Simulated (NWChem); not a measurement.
|  | SMILES | formula | geometry optimised at |
|---|---|---|---|
| A | C#C[SiH2]C#C | C4H4Si | B3LYP/6-31G* (spherical d) |
| B | F[SiH2]C1CC1 | C3H7FSi | PBE0/def2-SVP |
| C | CC1=CO[SiH2]1 | C3H6OSi | B3LYP/6-31G* (spherical d) |
| D | F[Si@H](Cl)[SiH2]F | Si2H3ClF2 | PBE0/def2-SVP |

Q: Rank by dipole moment, lowest first, as NWChem gives it at B3LYP/pcseg-2. Flexible species stand in one conformer each, which need not be the lowest.

A: A (0.59 D), C (1.75 D), B (2.13 D), D (2.65 D)
